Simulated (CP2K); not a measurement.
Input and output of a self-consistent single point for AlN (F-43m, 2 atoms in the cell) (CP2K).

Method: CP2K with PBE, GPW, DZVP-MOLOPT-SR-GTH basis, GTH-PBE potentials (GTH_POTENTIALS).

The change in words: lattice scaled by 0.98. Reference geometry:
```xyz
2
Lattice="3.0754 0.0000 0.0000 1.5377 2.6633 0.0000 1.5377 0.8878 2.5110" Properties=species:S:1:pos:R:3 pbc="T T T"
Al     0.0000     0.0000     0.0000
N      4.6130     2.6633     1.8833
```

Reference input (self-consistent single point, DFT PBE, GPW, DZVP-MOLOPT-SR-GTH basis, GTH-PBE potentials (GTH_POTENTIALS)): CUTOFF = 400 Ry; REL_CUTOFF = 60 Ry; KPOINTS/SCHEME = MONKHORST-PACK 9 9 9; XC_FUNCTIONAL = PBE; Al/BASIS_SET = DZVP-MOLOPT-SR-GTH-q3; Al/POTENTIAL = GTH-PBE-q3; N/BASIS_SET = DZVP-MOLOPT-SR-GTH-q5; N/POTENTIAL = GTH-PBE-q5; METHOD = GPW; EPS_DEFAULT = 1e-11; NGRIDS = 5; SCF_GUESS = ATOMIC. This run's input differs from it in these lines:

```diff
@@ -59,5 +59,5 @@
     &CELL
-      A 3.07535400 0.00000000 0.00000000
-      B 1.53767700 2.66333500 0.00000000
-      C 1.53767700 0.88777800 2.51101600
+      A 3.01384700 0.00000000 0.00000000
+      B 1.50692400 2.61006800 0.00000000
+      C 1.50692400 0.87002300 2.46079600
       PERIODIC XYZ
```

Output (repeated stretches shortened):

```
 SCF WAVEFUNCTION OPTIMIZATION

  Step     Update method      Time    Convergence         Total energy    Change
     1 NoMix/Diag. 0.40E+00      -     1.65153842       -12.3026557475 -1.23E+01
     2 Broy./Diag. 0.40E+00      -     0.26901055       -10.7155854097  1.59E+00
     3 Broy./Diag. 0.40E+00      -     0.09967648       -11.8775612459 -1.16E+00
     4 Broy./Diag. 0.40E+00      -     0.00484423       -12.1108697021 -2.33E-01
     5 Broy./Diag. 0.40E+00      -     0.00266362       -12.1038316044  7.04E-03
     6 Broy./Diag. 0.40E+00      -     0.00071936       -12.1183783144 -1.45E-02
     7 Broy./Diag. 0.40E+00      -     0.00037801       -12.1196473247 -1.27E-03
     8 Broy./Diag. 0.40E+00      -     0.00008403       -12.1186790203  9.68E-04
     9 Broy./Diag. 0.40E+00      -     0.00001400       -12.1188830664 -2.04E-04
    10 Broy./Diag. 0.40E+00      -     0.00000501       -12.1189432001 -6.01E-05
    11 Broy./Diag. 0.40E+00      -     0.00000020       -12.1189390476  4.15E-06
  *** SCF run converged in    11 steps ***

  Overlap energy of the core charge distribution:               0.00000000095323
  Self energy of the core charge distribution:                -30.49251467522296
  Core Hamiltonian energy:                                      8.85566500707646
  Hartree energy:                                              13.02150604276704
  Exchange-correlation energy:                                 -3.50359542316139

  Total energy:                                               -12.11893904758761

                     Mulliken Population Analysis

 #  Atom  Element  Kind  Atomic population                           Net charge
       1     Al       1          2.271173                              0.728827
       2     N        2          5.728827                             -0.728827
   [... lines left out ...]

 STRESS| Analytical stress tensor [bar]
 STRESS|                        x                   y                   z
 STRESS|      x        2.15558973117E+05   4.60659876935E+00   3.25736350993E+00
 STRESS|      y        4.60659876935E+00   2.15553705013E+05   2.09305123071E+00
 STRESS|      z        3.25736350993E+00   2.09305123071E+00   2.15551069203E+05
 STRESS| 1/3 Trace                                             2.15554582444E+05
```

The run converged in 11 iterations. Against the reference run the free energy goes up by 52.6 meV/atom, the pressure goes from 6.98 to 21.56 GPa and the gap on the mesh goes from 3.522 to 3.558 eV.

The starting cell comes from a database of computed structures (which also holds hypothetical and non-ambient phases and stackings), without a prior relaxation at this level. Its lattice was rescaled by a random factor within 2.5 % of one. For this run, on top of that: lattice scaled by 0.98. Values carry the incompleteness of an atom-centred basis. With a pressure of about 22 GPa the cell is away from its equilibrium volume at this level.

Cost on one core of a shared machine: roughly 30 s.
